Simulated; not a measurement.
# What Sr2C (model cell, started as cuprite) distorts into, part 2 of 3

Which phase does Sr2C (model cell, started as cuprite) fall into along its unstable mode, and how much energy does it gain?

DFT PBE, scalar-relativistic, plane waves, PAW.

So far. Step 4 (The mode frozen in, largest atomic shift 0.45 Å): The run ends at a pressure of -1.08 GPa, with forces up to 0.28 eV/Å. Step 5 (Energy along the mode, all amplitudes (two of the runs …): The lowest of the steps tried is at 0.45 Å, 23.9 meV/atom below the parent; the bottom of the well need not coincide with a step.

The structure was built from a prototype and need not be the compound's stable phase.

## (6) Relaxing from the distorted cell

Starting from the lowest point found, all atoms and the cell are let go, so that strain and other modes of the same symmetry can join in.

Contents of input.yaml:

```yaml
crystal:
  lattice:
    - [5.9912354486, 0.0, 0.0]
    - [0.0, 5.9912354486, 0.0]
    - [0.0, 0.0, 5.9912354486]
  atoms:
    - { symbol: C, position: [0.0751097172, 0.0, 0.0] }
    - { symbol: C, position: [0.5751097172, 0.5, 0.5] }
    - { symbol: Sr, position: [0.2448519584, 0.2758058474, 0.2758058474] }
    - { symbol: Sr, position: [0.7448519584, 0.7758058474, 0.2241941526] }
    - { symbol: Sr, position: [0.7448519584, 0.2241941526, 0.7758058474] }
    - { symbol: Sr, position: [0.2448519584, 0.7241941526, 0.7241941526] }
kpoints:
  mp_grid: { grid: [6, 6, 6] }
hamiltonian:
  xc: pbe
scf:
  occupations: { method: methfessel_paxton, width: 0.15 }
output:
  forces: true
  stress: true
  eigenvalues: true
relax:
  adjacent_minimum: "off"
  f_tol: 0.002
  max_steps: 120
  cell: { stress_tol: 0.03 }
```

Launch:

```console
> dft run input.yaml --threads 8 --pin off --max-ram 14336MiB --backend cpu --events-out ev --progress --plain --runs-dir out
```

Numbers of over 12 decimals in the logs are rounded to 6 here.

Log:

```text
[...]
Crystal: 6 atoms, lattice volume = 215.055 Å³
Basis set: ecut = 420 eV, 4169 PW (Γ), exchange–correlation on 90×90×90 points (8 copies of the dense FFT grid, shifted against one another)
Bands: 30, of which v1, the nominal top of the filled ones, is band 24 counted from 1 (23 counted from 0)
Symmetry: 8 space group operations
[...]
k-points: 40 of 216 (time reversal used)
[...]
SCF iter   1: F=—  HF=-14673.702263 eV  |F-HF|=—  |Δ(HF+E_count)|=         —  Δρ=5.86e-3  dr2=1.77e-1  ethr=1.77e-3  ⟨swp⟩=9.8  Hψ=6997  notcnv=0
[...]
SCF iter   7: F=-14673.683293 eV  HF=-14673.683293 eV  |F-HF|=5.53e-9  |Δ(HF+E_count)|=   3.35e-7  S|Δr|=    0.00e0  Δρ=4.23e-6  dr2=6.85e-8  ethr=2.08e-10  ⟨swp⟩=9.2  Hψ=6808  notcnv=0
SCF 1 converged in 7 iterations: F = -14673.683293 eV  dr2 = 6.85e-8
[...]
relax step   1: F+E_penalty+E_count = -14673.68329301 eV  Δ(F+E_penalty+E_count) = +0.000e0 eV  max|allowed force component| = 1.878e-1 eV/Å  Δτ_max = 0.0000 Å  P = -1.076 GPa  Ω = 215.055 Å³  (7 SCF iters, dr2 threshold 1.00e-7 eV, accepted)
Crystal: 6 atoms, lattice volume = 198.580 Å³
Basis set: ecut = 420 eV, 3863 PW (Γ), exchange–correlation on 90×90×90 points (8 copies of the dense FFT grid, shifted against one another)
[...]
iter 1 solved again at ethr=4.37e-4 eV; its pass at ethr=3.10e-3 eV (dr2=2.10e-1 eV) is discarded
[...]
SCF iter   7: F=-14673.811320 eV  HF=-14673.811320 eV  |F-HF|=9.00e-10  |Δ(HF+E_count)|=   3.63e-7  S|Δr|=    0.00e0  Δρ=6.53e-6  dr2=1.92e-7  ethr=1.25e-9  ⟨swp⟩=8.1  Hψ=6220  notcnv=0
SCF 2 converged in 7 iterations: F = -14673.811320 eV  dr2 = 1.92e-7
[...]
relax step   2: F+E_penalty+E_count = -14673.81132018 eV  Δ(F+E_penalty+E_count) = -1.280e-1 eV  max|allowed force component| = 5.664e-1 eV/Å  Δτ_max = 0.1347 Å  P = +0.278 GPa  Ω = 198.580 Å³  energy of the carried Pulay correction = +4.865e-3 eV  (7 SCF iters, dr2 threshold 6.00e-7 eV, accepted)
Crystal: 6 atoms, lattice volume = 192.860 Å³
Basis set: ecut = 420 eV, 3731 PW (Γ), exchange–correlation on 90×90×90 points (8 copies of the dense FFT grid, shifted against one another)
[...]
SCF iter   6: F=-14674.057394 eV  HF=-14674.057394 eV  |F-HF|=8.85e-8  |Δ(HF+E_count)|=   3.04e-6  S|Δr|=    0.00e0  Δρ=9.03e-6  dr2=1.97e-7  ethr=1.25e-9  ⟨swp⟩=8.0  Hψ=6519  notcnv=0
SCF 3 converged in 6 iterations: F = -14674.057394 eV  dr2 = 1.97e-7
relax step   3: F+E_penalty+E_count = -14674.05739409 eV  Δ(F+E_penalty+E_count) = -2.461e-1 eV  max|allowed force component| = 5.953e-1 eV/Å  Δτ_max = 0.0900 Å  P = +0.553 GPa  Ω = 192.860 Å³  energy of the carried Pulay correction = +6.646e-3 eV  (6 SCF iters, dr2 threshold 6.00e-7 eV, accepted)
[... from here on, the SCF cycles and remarks between the steps are left out ...]
relax step   4: F+E_penalty+E_count = -14674.41433972 eV  Δ(F+E_penalty+E_count) = -3.569e-1 eV  max|allowed force component| = 7.080e-1 eV/Å  Δτ_max = 0.1187 Å  P = +0.541 GPa  Ω = 186.749 Å³  energy of the carried Pulay correction = +8.605e-3 eV  (6 SCF iters, dr2 threshold 6.00e-7 eV, accepted)
relax step   5: F+E_penalty+E_count = -14674.93235855 eV  Δ(F+E_penalty+E_count) = -5.180e-1 eV  max|allowed force component| = 5.800e-1 eV/Å  Δτ_max = 0.1597 Å  P = +0.056 GPa  Ω = 183.191 Å³  energy of the carried Pulay correction = +9.774e-3 eV  (6 SCF iters, dr2 threshold 6.00e-7 eV, accepted)
relax step   6: F+E_penalty+E_count = -14675.33107128 eV  Δ(F+E_penalty+E_count) = -3.987e-1 eV  max|allowed force component| = 4.417e-1 eV/Å  Δτ_max = 0.1484 Å  P = +0.615 GPa  Ω = 177.120 Å³  energy of the carried Pulay correction = +1.182e-2 eV  (7 SCF iters, dr2 threshold 6.00e-7 eV, accepted)
relax step   7: F+E_penalty+E_count = -14675.48635909 eV  Δ(F+E_penalty+E_count) = -1.553e-1 eV  max|allowed force component| = 1.452e-1 eV/Å  Δτ_max = 0.0933 Å  P = +0.438 GPa  Ω = 178.856 Å³  energy of the carried Pulay correction = +1.123e-2 eV  (7 SCF iters, dr2 threshold 6.00e-7 eV, accepted)
relax step   8: F+E_penalty+E_count = -14675.50159329 eV  Δ(F+E_penalty+E_count) = -1.523e-2 eV  max|allowed force component| = 1.120e-1 eV/Å  Δτ_max = 0.0789 Å  P = +0.474 GPa  Ω = 179.783 Å³  energy of the carried Pulay correction = +1.091e-2 eV  (6 SCF iters, dr2 threshold 6.00e-7 eV, accepted)
relax step   9: F+E_penalty+E_count = -14675.51518451 eV  Δ(F+E_penalty+E_count) = -1.359e-2 eV  max|allowed force component| = 1.333e-3 eV/Å  Δτ_max = 0.0288 Å  P = -0.141 GPa  Ω = 182.035 Å³  energy of the carried Pulay correction = +1.016e-2 eV  (6 SCF iters, dr2 threshold 6.00e-7 eV, accepted)
relax step  10: F+E_penalty+E_count = -14675.51562772 eV  Δ(F+E_penalty+E_count) = -4.432e-4 eV  max|allowed force component| = 6.790e-3 eV/Å  Δτ_max = 0.0032 Å  P = +0.161 GPa  Ω = 180.489 Å³  energy of the carried Pulay correction = +1.068e-2 eV  (5 SCF iters, dr2 threshold 1.24e-7 eV, rejected (line search))
relax step  11: F+E_penalty+E_count = -14675.51570123 eV  Δ(F+E_penalty+E_count) = -5.167e-4 eV  max|allowed force component| = 3.968e-4 eV/Å  Δτ_max = 0.0004 Å  P = -0.048 GPa  Ω = 181.588 Å³  energy of the carried Pulay correction = +1.031e-2 eV  (9 SCF iters, accepted)
relax step  12: F+E_penalty+E_count = -14675.51583131 eV  Δ(F+E_penalty+E_count) = -1.301e-4 eV  max|allowed force component| = 8.752e-5 eV/Å  Δτ_max = 0.0004 Å  P = -0.000 GPa  Ω = 181.370 Å³  energy of the carried Pulay correction = +1.038e-2 eV  (5 SCF iters, dr2 threshold 1.68e-8 eV, accepted)
relax step  13: F+E_penalty+E_count = -14675.52590302 eV  Δ(F+E_penalty+E_count) = -1.007e-2 eV  max|allowed force component| = 8.878e-4 eV/Å  Δτ_max = 0.0000 Å  P = +0.053 GPa  Ω = 181.370 Å³  stress off target by 1.03e-1 GPa  SCF on the basis re-selected at this cell (its energy is not comparable with the rows above)  (7 SCF iters)
relax step  14: F+E_penalty+E_count = -14675.52613736 eV  Δ(F+E_penalty+E_count) = -2.343e-4 eV  max|allowed force component| = 1.598e-4 eV/Å  Δτ_max = 0.0003 Å  P = +0.006 GPa  Ω = 181.736 Å³  energy of the carried Pulay correction = -1.103e-4 eV  (6 SCF iters, dr2 threshold 2.63e-8 eV, accepted)
[...]
SCF iter   1: F=—  HF=-14675.526251 eV  |F-HF|=—  |Δ(HF+E_count)|=         —  Δρ=6.43e-6  dr2=2.65e-8  ethr=8.89e-7  ⟨swp⟩=3.2  Hψ=10072  notcnv=0
eigensolver tolerance schedule: the retry pair's looser diagonalisation over-reported the residual by 16106.51 of it (diagonalisation noise at an unbounded share of the residual, at the tolerance the schedule requests for it); recorded, not acted on — ethr = c·dr2/N_el stays at c = 1.0e-1
[...]
SCF iter   2: F=—  HF=-14675.526250 eV  |F-HF|=—  |Δ(HF+E_count)|=   1.40e-6  S|Δr|=    0.00e0  Δρ=3.44e-6  dr2=9.99e-9  ethr=5.52e-11  ⟨swp⟩=4.0  Hψ=3326  notcnv=0
[...]
SCF iter   6: F=-14675.526250 eV  HF=-14675.526250 eV  |F-HF|=3.64e-12  |Δ(HF+E_count)|=  1.82e-12  S|Δr|=    0.00e0  Δρ=2.78e-8  dr2=3.16e-12  ethr=1.00e-12  ⟨swp⟩=6.8  Hψ=5494  notcnv=0
SCF 15 converged in 6 iterations: F = -14675.526250 eV  dr2 = 3.16e-12
relax step  15: F+E_penalty+E_count = -14675.52624979 eV  Δ(F+E_penalty+E_count) = -1.124e-4 eV  max|allowed force component| = 1.667e-4 eV/Å  Δτ_max = 0.0000 Å  P = +0.007 GPa  Ω = 181.736 Å³  stress off target by 1.19e-2 GPa  SCF on the basis re-selected at this cell (its energy is not comparable with the rows above)  (6 SCF iters)
[...]
SCF converged after 6 iterations
[...]
Free energy (F): -14675.526250 eV
[...]
Internal energy: -14675.535962 eV  (E = F + TS)
E sigma→0 (E₀):  -14675.528678 eV
Entropy (-TS):   0.009712 eV (1.619 meV/atom)
Fermi energy:    6.563124 eV
Step filling:    the computed levels leave a gap of 0.0410 eV = 0.3 smearing widths at the electron count; against every level under it full and every level over it empty, smearing changes F+E_penalty+E_count by +5.271 meV and its σ→0 estimate by +2.843 meV
[...]
--- Forces (eV/Å), atoms counted from 1 ---
  atom   1  C     -0.00003130    -0.00000000     0.00000000
  atom   2  C     -0.00003130     0.00000000    -0.00000000
  atom   3  Sr     0.00001565     0.00016670     0.00016670
  atom   4  Sr     0.00001565     0.00016670    -0.00016670
  atom   5  Sr     0.00001565    -0.00016670     0.00016670
  atom   6  Sr     0.00001565    -0.00016670    -0.00016670
  max |Σ_I F_I| component: 4.72e-9 eV/Å
--- Stress (GPa, compression-positive) ---
       -0.003515       0.000000       0.000000
        0.000000       0.011883       0.000000
        0.000000       0.000000       0.011883
  P = ⅓ Tr σ = 0.0068 GPa (0.068 kbar)
--- Band table (eV; the first three rows and the last of 40) ---
  k-point 0: bands = [... 20 lower, 4.9780, 5.7797, 6.2959, 6.2959, 6.8349, 7.1970, 7.7223, 9.3369, ... 2 higher]
  k-point 1: bands = [... 20 lower, 5.1265, 5.8366, 6.1937, 6.3844, 6.7427, 7.1846, 7.8119, 9.3834, ... 2 higher]
  k-point 2: bands = [... 20 lower, 5.3614, 5.9353, 5.9988, 6.5136, 6.6419, 7.1307, 8.0732, 8.9858, ... 2 higher]
  k-point 39: bands = [... 20 lower, 5.5559, 5.5559, 6.2380, 6.2380, 7.7007, 7.7007, 7.8501, 7.8501, ... 2 higher]
--- Relaxed structure (13 steps of the walk, 12 accepted, 2 SCFs on fresh bases) ---
  F+E_penalty+E_count = -14675.52624979 eV   max|allowed force component| = 1.667e-4 eV/Å   (the final SCF, on the basis selected at the relaxed cell)
  cell:  # Å, volume = 181.7363 Å³
    - [4.264968, 0, 0.0]
    - [0, 6.527741, 0]
    - [0.0, 0.0, 6.527741]
  atoms:
    - { symbol: C, position: [0.188273, 1.4959749180459725e-18, 2.895435325250244e-19] }
    - { symbol: C, position: [0.688273, 0.500000, 0.500000] }
    - { symbol: Sr, position: [0.188270, 0.307137, 0.307137] }
    - { symbol: Sr, position: [0.688270, 0.807137, 0.192863] }
    - { symbol: Sr, position: [0.688270, 0.192863, 0.807137] }
    - { symbol: Sr, position: [0.188270, 0.692863, 0.692863] }
```

Elapsed: 53 s, on 8 threads of Arm Neoverse V1, shared host; peak memory 0.75 GiB; 6.6 min of CPU time.

Relaxation path:

```
step  energy less that of the first step (eV)  largest force component (eV/Å)  pressure (GPa)  volume (Å³)
   1                                   0.0000                          0.1878           -1.08       215.05
   2                                  -0.1280                          0.5664            0.28       198.58
   3                                  -0.3741                          0.5953            0.55       192.86
   4                                  -0.7310                          0.7080            0.54       186.75
   5                                  -1.2491                          0.5800            0.06       183.19
   6                                  -1.6478                          0.4417            0.61       177.12
   7                                  -1.8031                          0.1452            0.44       178.86
   8                                  -1.8183                          0.1120            0.47       179.78
   9                                  -1.8319                          0.0013           -0.14       182.04
  10                                  -1.8323                          0.0068            0.16       180.49
  11                                  -1.8324                          0.0004           -0.05       181.59
  12                                  -1.8325                          0.0001            0.00       181.37
 13*                                  -1.8426                          0.0009            0.05       181.37
  14                                  -1.8428                          0.0002            0.01       181.74
 15*                                  -1.8430                          0.0002            0.01       181.74
```

Relaxation steps marked * repeat the geometry before them on a plane-wave basis chosen anew for their cell, so energy and pressure can jump there. Relaxation step 10 was tried and not accepted.

The run keeps the 8 symmetry operations that it works with, so distortions that break them were not tested.

```csv
cell as run,before,after,change
a (Å),5.991,4.265,-28.8 %
b (Å),5.991,6.528,+9.0 %
c (Å),5.991,6.528,+9.0 %
volume (Å³/atom),35.84,30.29,-15.5 %
```

The atoms that moved most (Å, as changes of fractional coordinates times the final cell):

| atom | dx | dy | dz | length |
| --- | --- | --- | --- | --- |
| C2 | 0.483 | 0.000 | 0.000 | 0.483 |
| C1 | 0.483 | 0.000 | 0.000 | 0.483 |
| Sr3 | -0.241 | 0.205 | 0.205 | 0.377 |
| Sr5 | -0.241 | -0.205 | 0.205 | 0.377 |
| Sr4 | -0.241 | 0.205 | -0.205 | 0.377 |
| Sr6 | -0.241 | -0.205 | -0.205 | 0.377 |

The relaxed structure:

```xyz
6
Lattice="4.2650 0.0000 0.0000 0.0000 6.5277 0.0000 0.0000 0.0000 6.5277" Properties=species:S:1:pos:R:3 pbc="T T T"
C     0.8030    0.0000    0.0000
C     2.9355    3.2639    3.2639
Sr    0.8030    2.0049    2.0049
Sr    2.9355    5.2688    1.2590
Sr    2.9355    1.2590    5.2688
Sr    0.8030    4.5228    4.5228
```

Numbers from this step:

- pressure: 0.006750 GPa
- volume per atom: 30.29 Å³
- gap on the k-mesh: 0.04104 eV

The distorted start has space group P4_2nm; the relaxation ends in P4_2/mnm.

(Continued in part 3 of 3.)

[Logs are printed without paths, hosts, clocks, repeated set-up lines and the standing remarks that a program may print on its own settings, such as how far it seeks lower states.]

[Hosts, paths, dates, database ids (printed as entryN), source tags and the programs' standing remarks are cut or masked in the printed files.]
